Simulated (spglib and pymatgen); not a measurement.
Space group P-1 (No. 2); a = 8.434 Å, b = 8.692 Å, c = 10.444 Å, α = 106.30°, β = 103.39°, γ = 109.63°

| atom | site | symmetry | x | y | z |
|---|---|---|---|---|---|
| Cs | 2i | 1 | 0.5772 | 0.1275 | 0.3068 |
| Cs | 2i | 1 | 0.1480 | 0.1906 | 0.4131 |
| Mo | 2i | 1 | 0.3791 | 0.5634 | 0.2681 |
| Mo | 2i | 1 | 0.6488 | 0.7140 | 0.0498 |
| Mo | 2i | 1 | 0.0041 | 0.4163 | 0.7126 |
| Mo | 2i | 1 | 0.0366 | 0.7156 | 0.0331 |
| O | 2i | 1 | 0.1521 | 0.9337 | 0.1433 |
| O | 2i | 1 | 0.1881 | 0.5100 | 0.3371 |
| O | 2i | 1 | 0.4822 | 0.5693 | 0.1146 |
| O | 2i | 1 | 0.2005 | 0.2983 | 0.0702 |
| O | 2i | 1 | 0.1505 | 0.6045 | 0.1279 |
| O | 2i | 1 | 0.1501 | 0.5121 | 0.6396 |
| O | 2i | 1 | 0.1407 | 0.3809 | 0.8624 |
| O | 2i | 1 | 0.1136 | 0.8005 | 0.4095 |
| O | 2i | 1 | 0.4867 | 0.4601 | 0.3447 |
| O | 2i | 1 | 0.2245 | 0.0994 | 0.7972 |
| O | 2i | 1 | 0.4955 | 0.2156 | 0.6265 |
| O | 2i | 1 | 0.8905 | 0.3068 | 0.1114 |
| O | 2i | 1 | 0.4863 | 0.2222 | 0.0482 |

**Question.** Decompose the zone-centre vibrations into irreducible representations and say which are IR or Raman active.

**Answer.** Point group -1, 38 atoms in the primitive cell, 114 modes. Γ = 57Ag + 57Au. Acoustic: 3Au. IR active: 54Au. Raman active: 57Ag. Silent: none. (Labels as in phonopy's character tables, standard setting.)

The structure is the DFT-relaxed one (GGA, GGA+U or r2SCAN) of Materials Project entry mp-1202511. By spglib and pymatgen, symprec 0.01 Å.
